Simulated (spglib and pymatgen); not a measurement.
Simulated powder pattern, Co Kα, λ = 1.79026 Å (kinematic, ideal powder, no thermal factors, no anomalous dispersion; the 14 strongest lines at most, above 1 %, up to 2θ = 90°):

```tsv
2θ (°)	I/Imax (%)
39.24	29
40.58	16
42.89	26
43.31	63
43.70	24
43.98	89
44.34	53
44.67	51
44.77	82
46.53	20
48.91	26
50.85	21
52.09	100
53.44	29
```

Question: Pick the candidate that matches the pattern.
A. Tb4In20Ni11, C2/m (No. 12), a = 22.5243 Å, b = 4.3136 Å, c = 16.4836 Å, α = γ = 90.00°, β = 124.00°
B. Tb3Si3Ni, Imm2 (No. 44), a = 3.9351 Å, b = 4.1540 Å, c = 17.4606 Å, α = β = γ = 90.00°
C. Y2Ga3Ni, P3m1 (No. 156), a = b = 4.2773 Å, c = 7.5446 Å, α = β = 90.00°, γ = 120.00°
D. Tb4Ga21Ni10, C2/m (No. 12), a = 20.8530 Å, b = 4.0773 Å, c = 15.4528 Å, α = γ = 90.00°, β = 123.94°

Answer: D, Tb4Ga21Ni10, C2/m (No. 12), a = 20.8530 Å, b = 4.0773 Å, c = 15.4528 Å, α = γ = 90.00°, β = 123.94°

Other candidates: Tb3Si3Ni, DFT-relaxed, Materials Project mp-1217636; Y2Ga3Ni, DFT-relaxed, Materials Project mp-1216091; Tb4In20Ni11, DFT-relaxed, Materials Project mp-648006.

Structure: Materials Project mp-1203178, relaxed with DFT. Worked out with spglib and pymatgen to 0.01 Å.
